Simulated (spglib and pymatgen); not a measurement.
```
SmMoClO4
1.0
    5.23464    -3.73809     0.00000
    5.23464     3.73809     0.00000
   -2.02657     0.00000     6.70699
Sm Mo Cl O
2 2 2 8
Direct
  0.77827   0.77827   0.88680
  0.22173   0.22173   0.11320
  0.36256   0.36256   0.73168
  0.63744   0.63744   0.26832
  0.98894   0.98894   0.23504
  0.01106   0.01106   0.76496
  0.50984   0.88388   0.15119
  0.49016   0.11612   0.84881
  0.11612   0.49016   0.84881
  0.88388   0.50984   0.15119
  0.29323   0.29323   0.46933
  0.70677   0.70677   0.53067
  0.53977   0.53977   0.79338
  0.46023   0.46023   0.20662
```

Task: Compute the reciprocal basis b1, b2, b3 (a_i·b_j = 2π δ_ij).

Result: rows in 1/Å:
```
 0.6002  -0.8404   0.1813
 0.6002   0.8404   0.1813
 0.0000   0.0000   0.9368
```

Zone volume 0.9450 Å⁻³.

Task: How many irreducible k-points remain of a Γ-centred 6×6×6 mesh, with time reversal?

Result: 68 of 216.

The structure is the DFT-relaxed one (GGA, GGA+U or r2SCAN) of Materials Project entry mp-558997. Analysis: spglib and pymatgen, 0.01 Å.
